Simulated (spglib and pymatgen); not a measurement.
Space group P-62m (No. 189); a = b = 8.283 Å, c = 4.180 Å, α = β = 90.00°, γ = 120.00°

```json
[
 {"atom": "Ho", "site": "3f", "symmetry": "m2m", "x": "0.0000", "y": "0.2329", "z": "0.0000"},
 {"atom": "Ho", "site": "3g", "symmetry": "m2m", "x": "0.3937", "y": "0.3937", "z": "0.5000"},
 {"atom": "Fe", "site": "1b", "symmetry": "-62m", "x": "0.0000", "y": "0.0000", "z": "0.5000"},
 {"atom": "Bi", "site": "2c", "symmetry": "-6..", "x": "0.3333", "y": "0.6667", "z": "0.0000"}
]
```

**Question.** Describe the stacking of atomic layers parallel to (110) and the surface mesh of an ideal cut.

**Answer.** Surface mesh 4.180 Å × 14.347 Å, angle 90.0°, area 59.97 Å². The stacking repeats (up to a lateral shift) every 4.142 Å. Layers (atoms within 0.1 Å grouped), per mesh:

```json
[
 {"layer": "1", "height (Å)": "0.00", "atoms": "Ho", "gap to next (Å)": "0.30"},
 {"layer": "2", "height (Å)": "0.30", "atoms": "Ho2", "gap to next (Å)": "0.75"},
 {"layer": "3", "height (Å)": "1.05", "atoms": "Ho", "gap to next (Å)": "0.88"},
 {"layer": "4", "height (Å)": "1.93", "atoms": "Bi2 Fe", "gap to next (Å)": "0.96"},
 {"layer": "5", "height (Å)": "2.89", "atoms": "Ho2", "gap to next (Å)": "1.25"}
]
```

Structure: Materials Project mp-30328, relaxed with DFT. (spglib and pymatgen; tolerance 0.01 Å.)
